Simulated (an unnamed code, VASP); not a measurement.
# Ta2CCl2 (Ta2CCl2 MXene monolayer) in two plane-wave programs, part 2 of 2

Wanted: the spread between two codes on one cell, functional and k mesh. Of the first pair: The structure shown is the start of the unnamed-code relaxation below; VASP solves that cell, so the two are compared at the walk's first step.

VASP 6.6.1 and the unnamed code.

So far: Starting point; the unnamed code: relaxation, PBE; VASP: single point, PBE, start cell, pair 1.

### Step 3. VASP: single point, PBE, start cell, pair 1 (continued)

Level of this step: PBE; plane waves and PAW (Cl, Ta_pv, C) (VASP).

Numbers of over 12 decimals in the logs are rounded to 6 here.

OUTCAR, selected parts (step 3):

```text
ion  position               nearest neighbor table
   1  0.333  0.667  0.223-   3 2.55   3 2.55   3 2.55
   2  0.667  0.333  0.391-   4 2.55   4 2.55   4 2.55
   3  0.667  0.333  0.272-   5 2.26   5 2.26   5 2.26   1 2.55   1 2.55   1 2.55   4 3.15   4 3.15
                             4 3.15
   4  0.333  0.667  0.343-   5 2.26   5 2.26   5 2.26   2 2.55   2 2.55   2 2.55   3 3.15   3 3.15
                             3 3.15
   5  0.000  0.000  0.307-   4 2.26   3 2.26   4 2.26   3 2.26   3 2.26   4 2.26

  LATTYP: Found a hexagonal cell.
 ALAT       =     3.2260800000
 C/A-ratio  =    11.1151158682

 Subroutine GETGRP returns: Found 12 space group operations
 (whereof  6 operations were pure point group operations)

The static configuration has the point symmetry C_3v.
 The point group associated with its full space group is D_3d.

 Found     19 irreducible k-points:

   k-points           NKPTS =     19   k-points in BZ     NKDIM =     19   number of bands    NBANDS=     26

   dimension x,y,z NGX =    24 NGY =   24 NGZ =  270
   dimension x,y,z NGXF=    48 NGYF=   48 NGZF=  540

   ENCUT  =  520.0 eV  38.22 Ry    6.18 a.u.   6.00  6.00 66.67*2*pi/ulx,y,z

   NELECT =      40.0000    total number of electrons

 k-points in reciprocal lattice and weights: Automatic mesh
   0.00000000  0.00000000  0.00000000       0.007
   0.08333333 -0.00000000  0.00000000       0.042
   0.16666667 -0.00000000  0.00000000       0.042
   0.25000000  0.00000000  0.00000000       0.042
   0.33333333 -0.00000000  0.00000000       0.042
   0.41666667 -0.00000000  0.00000000       0.042
   0.50000000  0.00000000  0.00000000       0.021
   0.08333333  0.08333333  0.00000000       0.042
   0.16666667  0.08333333  0.00000000       0.083
[...]
0.33333333  0.25000000  0.00000000       0.083
   0.33333333  0.33333333  0.00000000       0.014

 dipolmoment           0.000000      0.000000     -0.000008 electrons x Angstroem

 average (electrostatic) potential at core
       1 -99.1497       2 -99.1498       3 -44.8573       4 -44.8573       5 -56.3500

 E-fermi :  -0.4892

 k-point     1 :       0.0000    0.0000    0.0000
  band No.  band energies     occupation
    ...
     17      -4.0709      2.00000
     18      -4.0709      2.00000
     19      -2.4520      2.00000
     20      -1.7815      2.00000
     21      -1.7815      2.00000
     22       0.2127      0.00000
     23       0.2127      0.00000
     24       0.2367      0.00000
     25       0.2367      0.00000
     26       0.3290      0.00000

 k-point     2 :       0.0833   -0.0000    0.0000
  band No.  band energies     occupation
    ...
     17      -4.5361      2.00000
     18      -4.2086      2.00000
     19      -2.3814      2.00000
     20      -1.9058      2.00000
     21      -1.5969      2.00000
     22      -0.0140      0.00015
     23       0.1764      0.00000
     24       0.2133      0.00000
     25       0.4367      0.00000
     26       0.7808      0.00000

 k-point     3 :       0.1667   -0.0000    0.0000
  band No.  band energies     occupation
    ...
     17      -5.2793      2.00000
     18      -4.4491      2.00000
     19      -2.7881      2.00000
     20      -1.6759      2.00000
     21      -1.1158      1.99999
     22      -0.2287      0.01085
     23       0.1175      0.00001
     24       0.3421      0.00000
     25       0.8345      0.00000
     26       1.6239      0.00000

  Total       -0.1768690     -0.1768690     -3.6727636      0.0000000      0.0000000      0.0000000
  in kB       -0.8767835     -0.8767833    -18.2067979      0.0000000      0.0000000      0.0000000
  external PRESSURE =      -6.6534549 kB  Pullay stress =       0.0000000 kB

  energy-cutoff  :      520.00
  volume of cell :      323.20
      direct lattice vectors                 reciprocal lattice vectors
     3.226080000  0.000000000  0.000000000     0.309973714  0.178963422  0.000000000
    -1.613040000  2.793867000  0.000000000     0.000000000  0.357926845  0.000000000
     0.000000000  0.000000000 35.858253000     0.000000000  0.000000000  0.027887583

 POSITION                                       TOTAL-FORCE (eV/Angst)
 -----------------------------------------------------------------------------------
     -0.00000      1.86258      8.00000        -0.000000      0.000000     -1.052122
      1.61304      0.93129     14.02913         0.000000     -0.000000      1.052122
      1.61304      0.93129      9.74164         0.000000     -0.000000      3.917201
     -0.00000      1.86258     12.28749        -0.000000      0.000000     -3.917201
      0.00000      0.00000     11.01456         0.000000     -0.000000      0.000000
 -----------------------------------------------------------------------------------
    total drift:                                0.000000      0.000000     -0.000270

  FREE ENERGIE OF THE ION-ELECTRON SYSTEM (eV)
  ---------------------------------------------------
  free  energy   TOTEN  =       -40.1456191107 eV

  energy  without entropy=      -40.1182660338  energy(sigma->0) =      -40.13194257

 vacuum level on the upper side and lower side of the slab         2.639         2.639

 total charge
# of ion       s       p       d       tot
------------------------------------------
    1        1.605   3.541   0.000   5.146
    2        1.605   3.541   0.000   5.146
    3        0.263   6.169   2.398   8.831
    4        0.263   6.169   2.398   8.831
    5        0.852   1.522   0.000   2.374
--------------------------------------------------
tot          4.588  20.943   4.796  30.327

[... 3 further parts left out ...]
```

### Step 4. Comparison

Known differences besides the potentials themselves: the unnamed code cuts the interaction across the vacuum, VASP repeats the sheet with a dipole correction (LDIPOL); the data sets hold 44 valence electrons in the unnamed code (on its default PAW (the set named soft_2) files) and 40 in VASP; the cutoff is 420 eV in the unnamed code and 520 eV in VASP. Total energies have different zeros and are not compared.

Forces (eV/Å; atoms numbered as in POSCAR):

| atom | unnamed code x, y, z | VASP x, y, z |
| --- | --- | --- |
| Cl1 | 0.000, 0.000, -1.021 | 0.000, 0.000, -1.052 |
| Cl2 | 0.000, 0.000, 1.021 | 0.000, 0.000, 1.052 |
| Ta3 | 0.000, 0.000, 3.884 | 0.000, 0.000, 3.917 |
| Ta4 | 0.000, 0.000, -3.884 | 0.000, 0.000, -3.917 |
| C5 | 0.000, 0.000, 0.000 | 0.000, 0.000, 0.000 |

The forces differ by 16 meV/Å r.m.s., which is 1.1 % of the r.m.s. force of 1.481 eV/Å (both taken over all components). Where the cell holds vacuum, a pressure given here is an average over it and none of the material.

### Step 5. The unnamed code: relaxation, PBE

This run makes the geometry at which the two programs are then compared.

The structure compared here is the end of the unnamed-code relaxation.

This is the run of step 2 again, met here at its other cell.

### Step 6. VASP: single point, PBE, relaxed cell, pair 2

The same cell, functional, mesh and smearing now go to VASP, with its own data sets.

Contents of INCAR:

```
SYSTEM = Ta2CCl2
PREC = Accurate
ENCUT = 520
EDIFF = 1E-06
NELM = 120
ISMEAR = -1
SIGMA = 0.05
LREAL = .FALSE.
ALGO = Normal
GGA = PE
NBANDS = 26
LASPH = .TRUE.
LORBIT = 11
LWAVE = .FALSE.
LCHARG = .FALSE.
ISIF = 2
LDIPOL = .TRUE.
IDIPOL = 3
DIPOL = 0.5 0.5 0.307
LVHAR = .TRUE.
GGA_COMPAT = .FALSE.
NELMDL = -8
KPAR = 2
```

Contents of POSCAR:

```
Ta2CCl2
1.0
    3.3199056125      0.0000000000      0.0000000000
   -1.6599528063      2.8751225986      0.0000000000
    0.0000000000      0.0000000000     35.8582525069
Cl Ta C
2 2 1
Direct
    0.3333333333      0.6666666667      0.2268802696
    0.6666666667      0.3333333333      0.3874588216
    0.6666666667      0.3333333333      0.2774469348
    0.3333333333      0.6666666667      0.3368921564
    0.0000000000      0.0000000000      0.3071695456
```

Contents of KPOINTS:

```
Automatic mesh
0
Gamma
12 12 1
0 0 0
```

PAW data sets: Cl, Ta_pv and C (PBE family, release 64).

Command:

```
$ mpirun -np 2 vasp_std
```

The program printed:

```text
[... set-up lines as in an earlier step ...]
 entering main loop
       N       E                     dE             d eps       ncg     rms          rms(c)
DAV:   1     0.316958449054E+03    0.31696E+03   -0.18806E+04  1228   0.119E+03
DAV:   2    -0.652519591709E+01   -0.32348E+03   -0.31770E+03  1314   0.262E+02
DAV:   3    -0.452513105459E+02   -0.38726E+02   -0.38439E+02  1244   0.874E+01
DAV:   4    -0.463737109938E+02   -0.11224E+01   -0.11157E+01  1350   0.167E+01
[...]
DAV:  25    -0.410320216864E+02   -0.29156E-05   -0.61240E-08   706   0.919E-04    0.192E-04
DAV:  26    -0.410320237702E+02   -0.20837E-05   -0.66052E-08   786   0.620E-04    0.181E-04
DAV:  27    -0.410320241392E+02   -0.36907E-06   -0.54246E-09   606   0.283E-04
   1 F= -.41032024E+02 E0= -.41026350E+02  d E =-.113478E-01
```

Parts of OUTCAR (step 6):

```text
  Total        0.0995853      0.0995853      0.0632635     -0.0000000     -0.0000000      0.0000000
  in kB        0.4661596      0.4661596      0.2961368     -0.0000000     -0.0000000      0.0000000
  external PRESSURE =       0.4094853 kB  Pullay stress =       0.0000000 kB

 POSITION                                       TOTAL-FORCE (eV/Angst)
 -----------------------------------------------------------------------------------
     -0.00000      1.91675      8.13553         0.000000     -0.000000     -0.011666
      1.65995      0.95837     13.89360        -0.000000      0.000000      0.011666
      1.65995      0.95837      9.94876         0.000000     -0.000000     -0.017118
     -0.00000      1.91675     12.08036        -0.000000      0.000000      0.017118
      0.00000      0.00000     11.01456         0.000000      0.000000      0.000000
 -----------------------------------------------------------------------------------
    total drift:                                0.000000     -0.000000     -0.000131

  FREE ENERGIE OF THE ION-ELECTRON SYSTEM (eV)
  ---------------------------------------------------
  free  energy   TOTEN  =       -41.0320241392 eV

  energy  without entropy=      -41.0206763099  energy(sigma->0) =      -41.02635022

[... 1 part as in an earlier step ...]

[... 2 further parts left out ...]
[key lines of the parts left out:]
E-fermi :  -1.1249
```

### Step 7. Side by side

What differs besides the data sets and the points named for the pairs above, as far as they apply: the data sets hold 44 valence electrons in the unnamed code (on its default PAW (the set named soft_2) files) and 40 in VASP. Total energies have different zeros and are not compared.

The largest component of a force difference here is 17 meV/Å. Where the cell holds vacuum, a pressure given here is an average over it and none of the material.

### Step 8. Outcome

| Item | Value |
| --- | --- |
| r.m.s. force difference (single point, PBE, start cell, pair 1) | 1.1 % of the r.m.s. force |
| r.m.s. force difference (single point, PBE, relaxed cell, pair 2) | 7.7 meV/Å |

What this shows: The r.m.s. force difference is 7.7 meV/Å (single point, PBE, relaxed cell, pair 2), within the 12 meV/Å picked in this series as the mark of a large difference. The data sets hold unlike numbers of valence electrons (44 in the unnamed code and 40 in VASP), so part of the differences may come from the potentials. How closely two codes agree says nothing of how well the functional describes the real material.

[Lines on the potential files, build, host, timing and source positions are cut from VASP's logs without a mark.]

[Logs are printed without paths, hosts, clocks, repeated set-up lines and the standing remarks that a program may print on its own settings, such as how far it seeks lower states.]

[Hosts, paths, dates, database ids (printed as entryN), source tags and the programs' standing remarks are cut or masked in the printed files.]

[VASP runs that did not converge can be left out without a line of their own.]
